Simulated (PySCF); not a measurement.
Gas-phase reaction: N₂ + 3 H₃SiNH₂ = 3 HSiNH₂ + 2 NH₃

Energies from PySCF, thermal terms from the rigid-rotor harmonic-oscillator model, ideal gas at 1 bar. † marks an energy on the PBE0/def2-TZVP geometry and frequencies. MP2 and CCSD(T) freeze the core. All species are closed-shell singlets. H₃SiNH₂, HSiNH₂: computed as isolated molecules; such fragments, hydroxides, amides, oligomers or adducts are transient or little studied in the gas. MP2 isn't extrapolated to the basis-set limit. CCSD(T) isn't extrapolated to the basis-set limit.

```tsv
level	ΔH°(298 K), kJ
BLYP/def2-TZVP†	341
CCSD(T)/def2-SVP†	405
MP2/def2-SVP†	___
MP2/def2-TZVPP†	___
r2SCAN/def2-TZVP†	___
LDA/def2-TZVP†	326
ωB97X-V/def2-TZVP†	423
```

Q: Some entries are withheld; supply them.

A: 
- MP2/def2-SVP†, ΔH°(298 K), kJ: 443
- MP2/def2-TZVPP†, ΔH°(298 K), kJ: 423
- r2SCAN/def2-TZVP†, ΔH°(298 K), kJ: 403
